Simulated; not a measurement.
# S on Pt(111): change of the work function

Wanted: Δφ(θ) for S/Pt(111), starting from the fcc site.

Calculated with an electronic-structure code; plane-wave DFT, PBE, built-in PAW.

Report form: the programs' logs are mostly left out.

## Step 1: The structure

The cell holds 4 atoms: 4 Pt. Cell: a = 2.772 Å, b = 2.772 Å, c = 24.790 Å, α = 90.0°, β = 90.0°, γ = 60.0°. Vacuum lies along c.

## Step 2: The clean slab

The bare slab comes first, as the zero from which every change is counted. The two lowest layers are held at bulk places and the upper ones relax. The dipole correction removes the false field that a one-sided slab makes across the periodic vacuum, so each face gets a flat vacuum level of its own.

The input, input.yaml:

```yaml
crystal:
  lattice:
    - [2.7718585823, 0.0, 0.0]
    - [1.3859292911, 2.4004999479, 0.0]
    - [0.0, 0.0, 24.7896391657]
  atoms:
    - { symbol: Pt, position: [0.0, 0.0, 0.3630549013] }
    - { symbol: Pt, position: [0.3333333333, 0.3333333333, 0.4543516338] }
    - { symbol: Pt, position: [0.6666666667, 0.6666666667, 0.5456483662] }
    - { symbol: Pt, position: [0.0, 0.0, 0.6369450987] }
kpoints:
  mp_grid: { grid: [12, 12, 1] }
hamiltonian:
  xc: pbe
scf:
  occupations: { method: fermi_dirac, width: 0.1 }
  convergence: { dr2_threshold: 1.0e-08 }
efield:
  axis: 3
  dipole_correction: true
  ramp_position: 0.97
  ramp_width: 0.06
relax:
  f_tol: 0.02
  max_steps: 60
  constraints: [{ sites: [0, 1] }]
output:
  write_potential: true
  write_density: true
  volumetric_format: npy
```

Launch:

```
$ dft run input.yaml --threads 4 --pin off --max-ram 6144MiB --backend cpu --events-out ev --progress --plain --runs-dir out
```

Run time: 7.1 s. Hardware: 4 threads of Intel Xeon 6975P-C (Granite Rapids), shared host; peak memory 0.55 GiB; 26 s of CPU time.

Step by step:

```
step  energy less that of the first step (eV)  largest force component (eV/Å)
   1                                   0.0000                          0.4882
   2                                  -0.0114                          0.3306
   3                                  -0.0224                          0.0711
   4                                  -0.0228                          0.0003
```

Forces are held to the 6 operations that the run works with; a distortion that breaks them can't arise in this run.

The atoms that moved most (Å):

```
atom     dx     dy     dz  length
 Pt4  0.000  0.000  0.116   0.116
 Pt3  0.000  0.000  0.044   0.044
```

Final coordinates:

```xyz
4
Lattice="2.7719 0.0000 0.0000 1.3859 2.4005 0.0000 0.0000 0.0000 24.7896" Properties=species:S:1:pos:R:3
Pt    0.0000    0.0000    9.0000
Pt    1.3859    0.8002   11.2632
Pt    2.7719    1.6003   13.5700
Pt    0.0000    0.0000   15.9055
```

Numbers from this step:

```
energy at zero smearing        : -50090.8990 eV
work function, upper face      : 5.703 eV
work function, lower face      : 5.672 eV
dipole along the normal        : -0.001156 e·Å
step between the vacuum levels : 0.03144 eV
```

Running mean over 2.263 Å of the planar mean; the ramp of the sawtooth is left out. Electron's electrostatic potential energy less the Fermi level against z:

```
z (Å)  electron's electrostatic potential energy less the Fermi level (eV)
  3.5                                                                 5.67
  4.0                                                                 5.67
  4.5                                                                 5.67
  5.0                                                                 5.67
  5.5                                                                 5.66
  6.0                                                                 5.61
  6.5                                                                 5.42
  7.0                                                                 4.60
  7.5                                                                 1.20
  8.0                                                                -4.97
  8.5                                                                -9.97
  9.0                                                                -11.6
  9.5                                                                -11.9
 10.0                                                                -12.1
 10.5                                                                -12.1
 11.0                                                                -12.2
 11.5                                                                -12.1
 12.0                                                                -11.8
 12.5                                                                -11.7
 13.0                                                                -11.9
 13.5                                                                -12.1
 14.0                                                                -11.8
 14.5                                                                -11.2
 15.0                                                                -11.2
 15.5                                                                -11.5
 16.0                                                                -11.3
 16.5                                                                -9.22
 17.0                                                                -3.69
 17.5                                                                 2.21
 18.0                                                                 4.90
 18.5                                                                 5.51
 19.0                                                                 5.66
 19.5                                                                 5.69
 20.0                                                                 5.70
 20.5                                                                 5.70
 21.0                                                                 5.70
 21.5                                                                 5.70
```

The relaxation took 4 steps and lowered the energy by 0.023 eV; the largest force on the free atoms ends at 3.5e-4 eV/Å.

The work function of the upper face is 5.70 eV.

## Step 3: Adsorbate added, k-mesh 6×6×1, coverage 0.25 ML

System of this step: Pt16S (S/Pt(111)). The cell holds 17 atoms: 16 Pt and 1 S. Its edges and angles: a = 5.544 Å, b = 5.544 Å, c = 26.803 Å, α = 90.0°, β = 90.0°, γ = 60.0°. Vacuum lies along c.

The clean slab as it ended is repeated in the plane and the adsorbate is set on one face; the cell's size fixes the coverage, and the k-mesh shrinks with it to keep the sampling density about even. Adsorbate and upper layers relax, since the dipole depends on the height.

The input, input.yaml:

```yaml
crystal:
  lattice:
    - [5.5437171645, 1.0e-10, 0.0]
    - [2.7718585822, 4.8009998959, 0.0]
    - [0.0, 0.0, 26.8030568336]
  atoms:
    - { symbol: Pt, position: [0.0, 0.0, 0.3357825958] }
    - { symbol: Pt, position: [0.1666666667, 0.1666666667, 0.420221213] }
    - { symbol: Pt, position: [0.3333333333, 0.3333333333, 0.5062845127] }
    - { symbol: Pt, position: [0.0, 0.0, 0.5934208771] }
    - { symbol: Pt, position: [0.0, 0.5, 0.3357825958] }
    - { symbol: Pt, position: [0.1666666667, 0.6666666667, 0.420221213] }
    - { symbol: Pt, position: [0.3333333333, 0.8333333333, 0.5062845127] }
    - { symbol: Pt, position: [0.0, 0.5, 0.5934208771] }
    - { symbol: Pt, position: [0.5, 0.0, 0.3357825958] }
    - { symbol: Pt, position: [0.6666666667, 0.1666666667, 0.420221213] }
    - { symbol: Pt, position: [0.8333333333, 0.3333333333, 0.5062845127] }
    - { symbol: Pt, position: [0.5, 0.0, 0.5934208771] }
    - { symbol: Pt, position: [0.5, 0.5, 0.3357825958] }
    - { symbol: Pt, position: [0.6666666667, 0.6666666667, 0.420221213] }
    - { symbol: Pt, position: [0.8333333333, 0.8333333333, 0.5062845127] }
    - { symbol: Pt, position: [0.5, 0.5, 0.5934208771] }
    - { symbol: S, position: [0.1666666667, 0.1666666667, 0.6642174042] }
kpoints:
  mp_grid: { grid: [6, 6, 1] }
hamiltonian:
  xc: pbe
scf:
  occupations: { method: fermi_dirac, width: 0.1 }
  convergence: { dr2_threshold: 1.0e-08 }
efield:
  axis: 3
  dipole_correction: true
  ramp_position: 0.97
  ramp_width: 0.06
relax:
  f_tol: 0.02
  max_steps: 60
  constraints: [{ sites: [0, 1, 4, 5, 8, 9, 12, 13] }]
output:
  dos: { projected: true, e_range: [-8, 4] }
  write_potential: true
  write_density: true
  volumetric_format: npy
  elf: true
```

The job ended after 66 s (4 threads; peak memory 3 GiB; 4.3 min of CPU time).

Step by step:

```
step  energy less that of the first step (eV)  largest force component (eV/Å)
   1                                   0.0000                          2.6569
   2                                  -0.5112                          1.0791
   3                                  -0.5865                          0.5542
   4                                  -0.5995                          0.0284
   5                                  -0.5996                          0.0039
```

The run keeps the 6 symmetry operations that it works with, so distortions that break them were not tested.

The atoms that moved most (Å):

```
atom      dx      dy      dz  length
 S17   0.000   0.000  -0.242   0.242
Pt15   0.000   0.000   0.113   0.113
 Pt4  -0.045  -0.026   0.096   0.109
Pt12   0.045  -0.026   0.096   0.109
 Pt8   0.000   0.052   0.096   0.109
Pt16   0.000   0.000  -0.063   0.063
 Pt7   0.000   0.005  -0.004   0.006
Pt11   0.004  -0.003  -0.004   0.006
```

Final coordinates:

```xyz
17
Lattice="5.5437 0.0000 0.0000 2.7719 4.8010 0.0000 0.0000 0.0000 26.8031" Properties=species:S:1:pos:R:3
Pt    0.0000    0.0000    9.0000
Pt    1.3859    0.8002   11.2632
Pt    2.7675    1.5978   13.5660
Pt   -0.0447   -0.0258   16.0011
Pt    1.3859    2.4005    9.0000
Pt    2.7719    3.2007   11.2632
Pt    4.1578    4.0059   13.5660
Pt    1.3859    2.4521   16.0011
Pt    2.7719    0.0000    9.0000
Pt    4.1578    0.8002   11.2632
Pt    5.5481    1.5978   13.5660
Pt    2.8165   -0.0258   16.0011
Pt    4.1578    2.4005    9.0000
Pt    5.5437    3.2007   11.2632
Pt    6.9296    4.0008   13.6825
Pt    4.1578    2.4005   15.8429
S     1.3859    0.8002   17.5608
```

This step gave:

| Quantity | Value |
| --- | --- |
| energy at zero smearing | -201267.3985 eV |
| work function, upper face | 5.023 eV |
| work function, lower face | 5.684 eV |
| dipole along the normal | 0.09711 e·Å |
| step between the vacuum levels | -0.6603 eV |

Running mean over 2.263 Å of the planar mean; the ramp of the sawtooth is left out. Table of electron's electrostatic potential energy less the Fermi level by z:

z (Å), electron's electrostatic potential energy less the Fermi level (eV) and a bar from the least value:
```
      3.5        5.7 ##############################
      4.0        5.7 ##############################
      4.5        5.7 ##############################
      5.0        5.7 ##############################
      5.5        5.7 ##############################
      6.0        5.6 ##############################
      6.5        5.4 ##############################
      7.0        4.6 ############################
      7.5        1.2 #######################
      8.0       -5.0 ############
      8.5      -10.0 ####
      9.0      -11.6 #
      9.5      -11.9 #
     10.0      -12.0 
     10.5      -12.1 
     11.0      -12.2 
     11.5      -12.1 
     12.0      -11.6 #
     12.5      -11.3 ##
     13.0      -11.7 #
     13.5      -12.0 
     14.0      -11.8 #
     14.5      -11.1 ##
     15.0      -11.0 ##
     15.5      -11.8 #
     16.0      -12.3 
     16.5      -11.4 ##
     17.0       -7.0 #########
     17.5       -1.3 ##################
     18.0        1.9 ########################
     18.5        3.2 ##########################
     19.0        4.2 ############################
     19.5        4.8 #############################
     20.0        5.0 #############################
     20.5        5.0 #############################
     21.0        5.0 #############################
     21.5        5.0 #############################
     22.0        5.0 #############################
     22.5        5.0 #############################
     23.0        5.0 #############################
     23.5        5.0 #############################
```

The density of states has structure finer than the step of the table below, so its rows give means over 0.5 eV, whole bins alone (the curve runs from -8 to 1.98 eV). Peaks (eV: height): -4.75: 44.6, -3.31: 47.5, -3.01: 48.9, -2.32: 49.2, -2.02: 45.9, -0.45: 50.8, 0.03: 47.0.

The density of states by energy, zero at the Fermi level; means over each step:

```
energy (eV)  density of states (states/eV a cell)
       -7.5                                  2.94
       -7.0                                  6.10
       -6.5                                  14.6
       -6.0                                  20.2
       -5.5                                  21.6
       -5.0                                  18.0
       -4.5                                  21.9
       -4.0                                  25.4
       -3.5                                  28.0
       -3.0                                  31.6
       -2.5                                  22.9
       -2.0                                  25.8
       -1.5                                  24.3
       -1.0                                  23.0
       -0.5                                  24.0
        0.0                                  26.7
        0.5                                  11.7
        1.0                                  4.48
        1.5                                  5.49
```

Projected DOS per atom over height of the atomic layer and energy from the Fermi level. Layers: Pt4 Pt4 Pt4 Pt4 S from below.

Values in states/eV, 22 rows by 5 columns, each cell a mean:
```
0.26 0.26 0.31 0.31 0.40
0.23 0.16 0.16 0.23 0.34
0.39 0.28 0.23 0.21 0.36
0.79 0.77 0.85 0.92 1.06
1.73 2.00 1.61 1.12 0.42
1.91 1.51 1.33 1.07 0.27
1.62 1.33 1.25 1.44 0.40
1.78 1.14 1.47 1.72 0.34
1.68 0.95 1.53 1.52 0.48
1.56 1.19 1.20 1.65 0.37
1.94 1.22 1.22 1.44 0.46
2.54 1.95 1.84 1.84 0.49
1.48 1.69 1.57 1.76 0.34
1.06 1.47 1.82 1.44 0.65
1.14 1.12 1.55 1.31 0.88
0.75 1.15 0.94 1.40 0.67
1.18 1.66 1.33 0.99 0.64
0.89 1.59 1.32 0.95 1.21
0.50 1.15 1.12 1.02 1.22
0.31 0.56 0.52 0.59 0.60
0.10 0.18 0.21 0.29 0.32
0.09 0.18 0.19 0.17 0.15
```
Columns: height of the atomic layer (Å) from 9 to 17.6 (not evenly spaced); rows upwards: energy from the Fermi level (eV) from -7.96 to 1.95.

Valence density in the ca plane at fractional y = 0.167, with atoms of Pt and S within 0.2 Å of it. It is the smooth field of the valence electrons, not physical close to the nuclei.

Ten steps, logarithmic in the rise over the least value, from '0' (0 e/Å³) to '9' (11 e/Å³), each cell a mean:
```
66432233322356542245653322100000000000000000
66432233322356542245653211000000000000000000
44333466532345432234443110000000000000000000
33324689853233322223332100000000000000000000
22224799963222221122221100000000000000000000
23224799863222221122322100000000000000000000
44333577643234332233432100000000000000000000
55432344432345532235553210000000000000000000
66532233322356643345653221100000000000000000
55432344432355532234543333210000000000000000
33323578743334332223334444421000000000000000
22224799863223221122234544531000000000000000
22224799963222221112234434531000000000000000
33324689853233321122334545431000000000000000
44433466532344432234444444310000000000000000
```
Columns run along c (16.0 Å, from fractional 0.33 to 0.92 of the cell), rows up along a (5.5 Å). Atoms in or near the plane, at fractional coordinates: Pt at (0.42, 0.17), Pt at (0.42, 0.67), S at (0.66, 0.17).

Electrostatic potential energy in the ca plane at fractional y = 0.167, with atoms of Pt and S within 0.2 Å of it. With pseudopotentials it is smooth inside the atoms' cores, unlike the true potential.

Values in eV, 8 rows by 16 columns, each cell a mean:
```
-20   4   2   5 -13 -11   1 -18   3   8  10  10  10  10  10  10
 -3   1 -29  -6  -1   0   5  -4   7  10  10  10  10  10  10  10
  6  -7 -48 -23   6   6   7   6   9  10  10  10  10  10  10  10
 -3   0 -32  -8   0   1   5  -3   7  10  10  10  10  10  10  10
-20   4   2   5 -13 -11   1 -18   3   8  10  10  10  10  10  10
 -3   1 -29  -6  -2   0   5  -2 -11  -9   9  10  10  10  10  10
  6  -7 -48 -23   6   6   8   4 -25 -23   8  10  10  10  10  10
 -3   0 -32  -8   0   1   5  -2 -13 -10   9  10  10  10  10  10
```
Columns run along c (16.0 Å, from fractional 0.33 to 0.92 of the cell; values clipped at the 3rd and 97th percentile), rows up along a (5.5 Å). Atoms in or near the plane, at fractional coordinates: Pt at (0.42, 0.17), Pt at (0.42, 0.67), S at (0.66, 0.17).

ELF in the ca plane at fractional y = 0.167, with atoms of Pt and S within 0.2 Å of it. It is the smooth field of the valence electrons, not physical close to the nuclei.

Ten even steps from '0' (0.00) to '9' (0.93), each cell a mean:
```
44322222222344432233433456653100000000000000
44322222222344432233443222210000000000000000
33222344422233322223333210000000000000000000
22222566642222221122222210000000000000000000
22223577642222211122332110000000000000000000
22223577642222221122222110000000000000000000
32222456532222222223332210000000000000000000
44322233322234322233433221100000000000000000
44322222222344432233443344432100000000000000
33322233322234322223333678775310000000000000
32222455532223321122236778997520000000000000
22223577642222221112236525998631000000000000
22223577642222211111246404999631000000000000
22222566642222221122236757998521000000000000
33222344322233322223334788886410000000000000
```
Columns run along c (16.0 Å, from fractional 0.33 to 0.92 of the cell), rows up along a (5.5 Å). Atoms in or near the plane, at fractional coordinates: Pt at (0.42, 0.17), Pt at (0.42, 0.67), S at (0.66, 0.17).

The relaxation took 5 steps and lowered the energy by 0.60 eV; the largest force on the free atoms ends at 0.0039 eV/Å.

By hand: a sheet of dipoles makes a step −p/(ε₀A) in the electron's potential. With e/ε₀ = 180.95 V·Å, p = 0.09711 e·Å and A = 26.62 Å², that is −180.95 × (0.09711) / 26.62 = -0.660 eV, and the two vacuum levels of the run differ by -0.660 eV.

The covered face has 5.02 eV, -0.68 eV against the clean one; the bare back face has moved by +0.01 eV, a measure of how thin the slab is.

(Continued in part 2 of 2.)

[Logs are printed without paths, hosts, clocks, repeated set-up lines and the standing remarks that a program may print on its own settings, such as how far it seeks lower states.]

[Hosts, paths, dates, database ids (printed as entryN), source tags and the programs' standing remarks are cut or masked in the printed files.]

[Maps of the electrostatic potential energy from the program leave out the sawtooth potential of an applied field or a dipole correction, so their vacuum need not be flat; planar profiles and work functions include it.]

[The density of states shown here was stored with 400 of the rows of the run's finer table, so its peaks can read low, often by over a quarter, or be missed, and its means over a window can be off by a tenth or more.]
